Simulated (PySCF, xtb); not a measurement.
Homolysis of single bonds, series SiH2(OH)-X. Gas-phase values, no solvent. One relaxed conformer stands for each flexible species; it need not be the lowest. Strings in code marks are SMILES.

Quantity: homolytic bond dissociation enthalpy at 298 K (no spin–orbit term), in kcal/mol. Enthalpy corrections at 298 K come from GFN2-xTB frequencies (xtb).

Level 1: PBE0-D4/def2-TZVP (PySCF)
Level 2: BP86/6-31G* // PBE0-D4/def2-TZVP (PySCF)
Level 3: frozen-core MP2/6-31G* // PBE0-D4/def2-TZVP (PySCF)
Level 4: HF/STO-3G // PBE0-D4/def2-TZVP (PySCF)

| species | level 1 | level 2 | level 3 | level 4 |
|---|---|---|---|---|
| C–Si bond of `CC[SiH2]O` (C–C–Si–O torsion -58°, C–Si–O–H torsion -73°), giving `O[SiH2]` and `[CH2]C` | 85.0 | 82.8 | 87.3 | 91.7 |
| C–Si bond of `O=C[SiH2]O` (O–C–Si–O torsion 0°, C–Si–O–H torsion 0°), giving `O[SiH2]` and `[CH]=O` | 72.5 | 72.5 | 73.5 | 81.4 |
| Si–O bond of `C[SiH2]O` (C–Si–O–H torsion 70°), giving `C[SiH2]` and `[OH]` | 121.0 | 118.3 | 121.9 | 79.5 |
| C–O bond of `O=C(O)[SiH2]O`, giving `O=[C][SiH2]O` (O–C–Si–O torsion 145°, C–Si–O–H torsion 45°) and `[OH]` | 103.8 | 109.0 | 108.4 | 66.4 |
| O–Si bond of `O[SiH2]Br` (H–O–Si–Br torsion 59°), giving `[OH]` and `[SiH2]Br` | 121.7 | 119.1 | 123.5 | 75.7 |
| Si–Si bond of `O[SiH2][SiH3]` (H–O–Si–Si torsion 59°), giving `O[SiH2]` and `[SiH3]` | 75.6 | 74.1 | 72.4 | 92.4 |
| C–O bond of `CO[SiH2]O` (C–O–Si–O torsion 66°, O–Si–O–H torsion 69°), giving `[CH3]` and `[O][SiH2]O` (O–Si–O–H torsion 179°) | 91.6 | 92.2 | 98.6 | 64.6 |
| O–Si bond of `O[SiH2]Cl` (H–O–Si–Cl torsion 61°), giving `[OH]` and `[SiH2]Cl` | 123.4 | 121.0 | 125.4 | 77.2 |
